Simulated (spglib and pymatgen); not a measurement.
Simulated powder pattern, Co Kα, λ = 1.79026 Å (kinematic, ideal powder, no thermal factors, no anomalous dispersion; the 14 strongest lines at most, above 1 %, up to 2θ = 90°):

```csv
2θ (°),I/Imax (%)
24.13,4.7
34.38,100
42.45,1.7
49.42,19
55.72,2.5
61.59,39
72.48,12
77.66,1.3
82.74,18
```

**Question.** Pick the candidate that matches the pattern.
A) CsCl, Fm-3m (No. 225), a = b = c = 7.0131 Å, α = β = γ = 90.00°
B) AuCl, I4₁/amd, origin choice 1 (No. 141), a = b = 6.9037 Å, c = 8.6408 Å, α = β = γ = 90.00°
C) AuBr, I4₁/amd, origin choice 1 (No. 141), a = b = 7.1693 Å, c = 9.1679 Å, α = β = γ = 90.00°
D) CsAu, Pm-3m (No. 221), a = b = c = 4.2828 Å, α = β = γ = 90.00°

**Answer.** D, CsAu, Pm-3m (No. 221), a = b = c = 4.2828 Å, α = β = γ = 90.00°

Other candidates: AuBr, DFT-relaxed, Materials Project mp-570140; AuCl, DFT-relaxed, Materials Project mp-32780; CsCl, DFT-relaxed, Materials Project mp-573697.

Structure: Materials Project mp-2667, relaxed with DFT. By spglib and pymatgen, symprec 0.01 Å.
